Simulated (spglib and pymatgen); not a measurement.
Simulated powder pattern, Cu Kα, λ = 1.54184 Å (kinematic, ideal powder, no thermal factors, no anomalous dispersion; the 14 strongest lines at most, above 1 %, up to 2θ = 90°):

```json
[
 {"2θ (°)": "18.80", "I/Imax (%)": "17"},
 {"2θ (°)": "25.12", "I/Imax (%)": "100"},
 {"2θ (°)": "33.50", "I/Imax (%)": "75"},
 {"2θ (°)": "35.82", "I/Imax (%)": "24"},
 {"2θ (°)": "40.76", "I/Imax (%)": "8.5"},
 {"2θ (°)": "49.86", "I/Imax (%)": "61"},
 {"2θ (°)": "51.57", "I/Imax (%)": "16"},
 {"2θ (°)": "58.20", "I/Imax (%)": "15"},
 {"2θ (°)": "62.90", "I/Imax (%)": "18"},
 {"2θ (°)": "64.52", "I/Imax (%)": "13"},
 {"2θ (°)": "70.39", "I/Imax (%)": "11"},
 {"2θ (°)": "74.55", "I/Imax (%)": "15"},
 {"2θ (°)": "85.58", "I/Imax (%)": "12"},
 {"2θ (°)": "87.03", "I/Imax (%)": "12"}
]
```

Task: Which structure gives this pattern?
A) Tb2BiO2, I4/mmm (No. 139), a = b = 3.8792 Å, c = 13.5275 Å, α = β = γ = 90.00°
B) TbHO2, P2₁/m (No. 11), a = 4.3076 Å, b = 3.6589 Å, c = 5.9957 Å, α = γ = 90.00°, β = 109.03°
C) TbAsO4, I4₁/amd, origin choice 1 (No. 141), a = b = 7.0896 Å, c = 6.3258 Å, α = β = γ = 90.00°
D) TbAsPd, Pnma (No. 62), a = 7.0868 Å, b = 4.1343 Å, c = 7.9161 Å, α = β = γ = 90.00°

Result: C, TbAsO4, I4₁/amd, origin choice 1 (No. 141), a = b = 7.0896 Å, c = 6.3258 Å, α = β = γ = 90.00°

Other candidates: TbHO2, DFT-relaxed, Materials Project mp-1079758; Tb2BiO2, DFT-relaxed, Materials Project mp-1068954; TbAsPd, DFT-relaxed, Materials Project mp-1101946.

Structure: Materials Project mp-3248, relaxed with DFT. By spglib and pymatgen, symprec 0.01 Å.
